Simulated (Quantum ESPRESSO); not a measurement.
Input and output of a self-consistent single point for MgI2 (P3m1, 3 atoms in the cell) (Quantum ESPRESSO).

Method: PBE, GBRV 1.5 ultrasoft (PBE) pseudopotentials (plane waves; Quantum ESPRESSO).

```yaml
crystal:
  lattice:
    - [4.17075, 0.00000, 0.00000]
    - [-2.08537, 3.61198, 0.00000]
    - [0.00000, 0.00000, 6.89430]
  atoms:
    - { symbol: Mg, position: [0.00000, 0.00000, 0.00725] }
    - { symbol: I, position: [0.33333, 0.66667, 0.24200] }
    - { symbol: I, position: [0.66667, 0.33333, 0.75800] }
```

Reference input (self-consistent single point, DFT, PBE, plane waves, GBRV 1.5 ultrasoft (PBE) pseudopotentials): ecutwfc = 40 Ry; ecutrho = 200 Ry; occupations = smearing; smearing = fd; degauss = 0.000734986 Ry; potentials = {Mg: mg_pbe_v1.4.uspp.F.UPF, I: i_pbe_v1.uspp.F.UPF}; K_POINTS = automatic 3 3 2 0 0 0; conv_thr = 1e-09 Ry; mixing_beta = 0.3. This run's input differs from it in these lines:

```diff
@@ -19,2 +19,3 @@
     degauss = 0.000734986,
+    nbnd = 12,
 /
```

Output (repeated stretches shortened):

```
     Self-consistent Calculation

     iteration #  1     ecut=    40.00 Ry     beta= 0.30

 %%%%%%%%%%%%%%%%%%%%%%%%%%%%%%%%%%%%%%%%%%%%%%%%%%%%%%%%%%%%%%%%%%%%%%%%%%%%%%
     Error in routine efermig (1):
     internal error, cannot bracket Ef
 %%%%%%%%%%%%%%%%%%%%%%%%%%%%%%%%%%%%%%%%%%%%%%%%%%%%%%%%%%%%%%%%%%%%%%%%%%%%%%

     stopping ...
```

The program stopped with an error at about iteration 1. 

The starting cell has typed, rounded lattice constants, without a prior relaxation at this level. Its lattice was rescaled by up to half a per cent. One atom was moved a little off its site on purpose.
